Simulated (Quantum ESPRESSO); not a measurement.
```
CELL_PARAMETERS angstrom
      1.99401     1.15125     8.04513
     -1.99401     1.15125     8.04513
      0.00000    -2.30249     8.04513
ATOMIC_POSITIONS crystal
  Cs 0.00000 0.00000 0.00000
  Lu 0.50000 0.50000 0.50000
  S  0.77409 0.77409 0.77409
  S  0.22591 0.22591 0.22591
```
The geometry is a computed Materials Project entry, not a measured one. It is CsLuS2 in R-3m; whether this form has been observed was not checked. Stability against distortions was not tested. Forces on the atoms reach 0.33 eV/Å at this level. The run has no spin polarisation.

A lattice sum over point charges, one formal value an element (Cs +1, Lu +3, S -2), with no Sternheimer factor, costs far less than a self-consistent run. Taken along the main axis of each site's self-consistent tensor, it gives:

```csv
site,"V along that axis, point charges (a.u.)"
Cs (atom 1),-0.015
Lu (atom 2),-0.004
"S (atoms 3, 4)",-0.003
```

Q: How do the values of the PAW reconstruction of the field gradient on a scalar-relativistic PBE ground state (a modified build of Quantum ESPRESSO, JTH datasets) compare?

A: 
| site | Vzz, PAW (a.u.) | PAW over point charges |
|---|---|---|
| Cs | -1.847 | 120 |
| Lu | 0.513 | -120 |
| S | -0.038 | – |
Along that axis the sign differs on Lu.  Cores are frozen. Against all-electron runs on small test molecules, this scheme's |Vzz| missed by −3 % on S. Cs, Lu had no test against all-electron runs. Spin–orbit coupling is left out, a limit on Cs, Lu.
